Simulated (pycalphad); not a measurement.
Source of the numbers: pycalphad with the COST 507 light-alloy database (1999); pressure 1 atm. No gas phase is included, though pure Al would boil below 2702 °C. The database dates from 1999; later assessments differ in places, in temperatures and in the compounds included. Phase fractions are per mole of atoms. Kinetics are ignored, which matters at the lower temperatures.

### Question
Give the equilibrium state of Ta-2.95Al (at.%) at 977 °C.

### Answer
```
T = 1250.00 K, P = 101325 Pa, N = 1 mol of atoms
G = -75679 J/mol, H = 24066 J/mol, S = 79.80 J/(mol K)  (SER reference)
chemical potentials (J/mol): Ta -74154, Al -125849
phase             fraction      x(Ta)      x(Al)
BCC_A2              0.9815     0.9750     0.0250
SIGMA               0.0185     0.7323     0.2677
```

### Question
Give the equilibrium state of Ta-2.95Al (at.%) at 2702 °C.

### Answer
BCC_A2, fraction 0.944, with 2.2 Al at.%; LIQUID, fraction 0.056, with 16.2 Al at.%.

Database names, with the compositions (at.%) that they take in these runs: SIGMA: Ta 73 Al 27. BCC_A2 is bcc.
